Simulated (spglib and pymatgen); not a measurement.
Film: Li2Pd, P6/mmm (No. 191), a = b = 4.2051 Å, c = 2.6799 Å, α = β = 90.00°, γ = 120.00°.

Substrate: AlN, P6₃mc (No. 186), a = b = 3.1286 Å, c = 5.0170 Å, α = β = 90.00°, γ = 120.00°; face (110).

Find a small coincidence cell for low-index faces of Li2Pd on AlN (110), and its misfit.

This is not unique; one that fits is lattice matching after Zur and McGill, cells up to 250 Å², about 3 % in length and 1 % in angle, strain as put on the film; geometry alone, chemistry at the interface ignored.

```csv
film face,film meshes,substrate meshes,area (Å²),side 1 (Å),side 2 (Å),angle (°),strain 1 (%),strain 2 (%)
(001),12,7,190.3,11.40,17.01,78.8,+2.5,+1.1
(100),7,3,81.6,5.02,16.26,90.0,+0.6,+2.8
(110),8,6,163.1,10.84,16.00,70.2,+1.1,+3.1
(101),none,–,–,–,–,–,–,–
```

AlN: Coordinates from mp-661 of the Materials Project (computed, not measured).

Coordinates from mp-728 of the Materials Project (computed, not measured). By spglib and pymatgen, symprec 0.01 Å.
